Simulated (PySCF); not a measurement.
Gas-phase reaction: 2 InHCl2 + F2 → 2 InCl2 + 2 HF

Method: PySCF energies (xtb for GFN2) plus ideal-gas RRHO corrections (1 bar). † marks an energy on the PBE0/def2-TZVP geometry and frequencies; other levels use their own. CCSD(T) freezes the core. Open shells (unrestricted): InCl2 (multiplicity 2); the rest are closed-shell singlets. GFN2 has no spin-polarisation term. In: scalar-relativistic def2 core potential, no spin-orbit coupling. InHCl2, InCl2: computed as isolated molecules; such fragments, hydroxides, amides, oligomers or adducts are transient or little studied in the gas. CCSD(T) isn't extrapolated to the basis-set limit.

| level | ΔH°(298 K), kJ |
|---|---|
| BLYP/def2-TZVP† | -411 |
| CCSD(T)/def2-SVP† | ___ |
| GFN2-xTB | -304 |
| PBE/def2-SVP | ___ |
| PBE/def2-TZVP† | -393 |
| PBE0/def2-QZVP† | -424 |
| PBE0/def2-SVP† | ___ |
| LDA/def2-TZVP† | ___ |

**Question.** Complete the blanks.

**Answer.** 
- CCSD(T)/def2-SVP†, ΔH°(298 K), kJ: -376
- PBE/def2-SVP, ΔH°(298 K), kJ: -355
- PBE0/def2-SVP†, ΔH°(298 K), kJ: -383
- LDA/def2-TZVP†, ΔH°(298 K), kJ: -369
